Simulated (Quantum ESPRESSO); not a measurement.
```
BaKLiZnF6
1.0
    0.00000     4.10609     4.10609
    4.10609     0.00000     4.10609
    4.10609     4.10609     0.00000
K Ba Li Zn F
1 1 1 1 6
Direct
  0.00000   0.00000   0.00000
  0.50000   0.50000   0.50000
  0.75000   0.75000   0.75000
  0.25000   0.25000   0.25000
  0.49972   0.00028   0.00028
  0.49972   0.00028   0.49972
  0.00028   0.49972   0.49972
  0.00028   0.49972   0.00028
  0.49972   0.49972   0.00028
  0.00028   0.00028   0.49972
```
Geometry: a computed entry of the Materials Project; it was not checked against measured cells. It is KBaLiZnF6 in F-43m; whether this form has been observed was not checked. Stability against distortions was not tested.

A lattice sum over point charges, one formal value an element (K +1, Ba +2, Li +1, Zn +2, F -1), with no Sternheimer factor, costs far less than a self-consistent run. Taken along the main axis of each site's self-consistent tensor, it gives:

```json
[
 {"site": "F (atoms 5, 6, 7, 8, 9, 10)", "V along that axis, point charges (a.u.)": "0.050"}
]
```

Q: How do the values of PBE PAW (JTH datasets; density from pw.x of a modified build of Quantum ESPRESSO, gradients reconstructed from it by a script) compare?

A: 
```tsv
site	Vzz, PAW (a.u.)	PAW over point charges
F	0.521	10
```
  Cores are frozen. Against all-electron runs on small test molecules, this scheme's |Vzz| missed by −6 to +4 % (−29 % in KF) on F.
